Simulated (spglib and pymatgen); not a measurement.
Space group Pnma (No. 62); a = 7.1736 Å, b = 4.4887 Å, c = 7.9220 Å, α = 90.00°, β = 90.00°, γ = 90.00°

```tsv
atom	site	symmetry	x	y	z
Yb	4c	.m.	0.0274	0.2500	0.6756
Al	4c	.m.	0.1414	0.2500	0.0588
Au	4c	.m.	0.2790	0.2500	0.3718
```

The cell is strained by +3 % along [110]; perpendicular directions and fractional coordinates are kept.

### Question
What space group results, and how do the sites split?

### Answer
Monoclinic, point group 2/m (order 4, from 8), Pearson symbol mP12. (No energy is implied.) Sites in one of the equivalent settings:

Space group P2₁/c (No. 14); a = 4.527 Å, b = 7.922 Å, c = 7.329 Å, α = γ = 90.00°, β = 91.52°

```csv
atom,site,symmetry,x,y,z
Yb,4e,1,0.2500,0.1756,0.4726
Al,4e,1,0.7500,0.0588,0.1413
Au,4e,1,0.2500,0.8718,0.2210
```

Coordinates from mp-12784 of the Materials Project (computed, not measured). (spglib and pymatgen; tolerance 0.01 Å.)
